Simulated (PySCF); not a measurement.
Gas-phase reaction: N₂H₂ + 3 Si₂H₅ + H = 2 trisilylamine

Method: PySCF energies plus ideal-gas RRHO corrections (1 bar). † marks an energy on the PBE0/def2-TZVP geometry and frequencies; other levels use their own. MP2 and CCSD(T) freeze the core. 6-31G* has spherical d functions here. Open shells (unrestricted): Si₂H₅ (multiplicity 2), H (multiplicity 2); the rest are closed-shell singlets. B3LYP is the form with VWN-RPA correlation. Si₂H₅: computed as isolated molecules; such fragments, hydroxides, amides, oligomers or adducts are transient or little studied in the gas. MP2 isn't extrapolated to the basis-set limit; its ΔH°(298 K) is -1203.7 kJ in def2-SVP and -1295.6 kJ in def2-TZVPP. CCSD(T) isn't extrapolated to the basis-set limit. The harmonic model lacks anharmonicity and excited electronic states, which grow with temperature; levels with a mode under 35 cm⁻¹ are left out. Internal rotation in Si₂H₅, trisilylamine is treated as a harmonic vibration of one conformer, which makes the entropy rough.

```json
[
 {"level": "B3LYP/6-31G*", "ΔE electronic, kJ": "-1158", "ΔH°(298 K), kJ": "-1124", "ΔS°(298 K), J/K": "-471", "ΔG°(1000 K), kJ": "-651"},
 {"level": "CCSD(T)/def2-SVP†", "ΔE electronic, kJ": "-1189", "ΔH°(298 K), kJ": "-1157", "ΔS°(298 K), J/K": "-476", "ΔG°(1000 K), kJ": "-679"},
 {"level": "MP2/def2-SVP†", "ΔE electronic, kJ": "-1235", "ΔH°(298 K), kJ": "-1204", "ΔS°(298 K), J/K": "-476", "ΔG°(1000 K), kJ": "-726"},
 {"level": "MP2/def2-TZVPP†", "ΔE electronic, kJ": "-1327", "ΔH°(298 K), kJ": "-1296", "ΔS°(298 K), J/K": "-476", "ΔG°(1000 K), kJ": "-818"},
 {"level": "PBE0/def2-SVP†", "ΔE electronic, kJ": "-1151", "ΔH°(298 K), kJ": "-1120", "ΔS°(298 K), J/K": "-476", "ΔG°(1000 K), kJ": "-642"},
 {"level": "ωB97M-V/def2-TZVP†", "ΔE electronic, kJ": "-1313", "ΔH°(298 K), kJ": "-1281", "ΔS°(298 K), J/K": "-476", "ΔG°(1000 K), kJ": "-803"}
]
```
ΔH° is lowest at MP2/def2-TZVPP† and highest at PBE0/def2-SVP†. No reference value is set beside these.
